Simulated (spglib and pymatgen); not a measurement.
**Hf₂SnC in P6₃/mmc**

Space group P6₃/mmc (No. 194); a = b = 3.327 Å, c = 14.416 Å, α = β = 90.00°, γ = 120.00°

| atom | site | symmetry | x | y | z |
|---|---|---|---|---|---|
| Hf | 4f | 3m. | 0.3333 | 0.6667 | 0.0844 |
| Sn | 2d | -6m2 | 0.6667 | 0.3333 | 0.2500 |
| C | 2a | -3m. | 0.0000 | 0.0000 | 0.0000 |

Problem. List all atoms of the conventional cell.

Solution. 8 atoms, in fractional coordinates:

```tsv
atom	x	y	z
Hf	0.3333	0.6667	0.0844
Hf	0.3333	0.6667	0.4156
Hf	0.6667	0.3333	0.5844
Hf	0.6667	0.3333	0.9156
Sn	0.3333	0.6667	0.7500
Sn	0.6667	0.3333	0.2500
C	0.0000	0.0000	0.0000
C	0.0000	0.0000	0.5000
```

The structure is the DFT-relaxed one (GGA, GGA+U or r2SCAN) of Materials Project entry mp-4893. (spglib and pymatgen; tolerance 0.01 Å.)
